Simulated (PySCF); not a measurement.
Gas-phase reaction: 4 GeS + 2 SO2 = 2 Ge2O2 + S6

Energies from PySCF, thermal terms from the rigid-rotor harmonic-oscillator model, ideal gas at 1 bar. † marks an energy on the PBE0/def2-TZVP geometry and frequencies; other levels use their own. MP2 freezes the core. 6-31G* has spherical d functions here. All species are closed-shell singlets. B3LYP is the form with VWN-RPA correlation. Ge: all electrons, no relativistic terms. Ge2O2: computed as isolated molecules; such fragments, hydroxides, amides, oligomers or adducts are transient or little studied in the gas. MP2 isn't extrapolated to the basis-set limit; its ΔH°(298 K) is -276.3 kJ in def2-SVP and -315.6 kJ in def2-TZVPP. The harmonic model lacks anharmonicity and excited electronic states, which grow with temperature; levels with a mode under 35 cm⁻¹ are left out.

ΔH° and ΔS° at 298 K: B3LYP/6-31G* -289 kJ, -481 J/K; B3LYP/def2-TZVP† -262 kJ, -490 J/K; HF/6-31G* -286 kJ, -503 J/K; MP2/def2-TZVPP† -316 kJ, -490 J/K; PBE/def2-TZVP† -308 kJ, -490 J/K; PBE0/def2-SVP† -413 kJ, -490 J/K.

Question: With the heat capacities included, give log10 K (1 bar) at 600, 1000, 1400, 1600, 2500 K from B3LYP/6-31G*, B3LYP/def2-TZVP†, HF/6-31G*, MP2/def2-TZVPP†, PBE/def2-TZVP†, PBE0/def2-SVP†.

Answer: 
| T (K) | B3LYP/6-31G* | B3LYP/def2-TZVP† | HF/6-31G* | MP2/def2-TZVPP† | PBE/def2-TZVP† | PBE0/def2-SVP† |
|---|---|---|---|---|---|---|
| 600 | 0.4 | -2.5 | -1.0 | 2.2 | 1.6 | 10.7 |
| 1000 | -9.0 | -11.0 | -10.4 | -8.1 | -8.5 | -3.1 |
| 1400 | -12.8 | -14.4 | -14.2 | -12.3 | -12.6 | -8.7 |
| 1600 | -14.0 | -15.4 | -15.3 | -13.6 | -13.9 | -10.4 |
| 2500 | -16.7 | -17.7 | -17.9 | -16.6 | -16.8 | -14.6 |
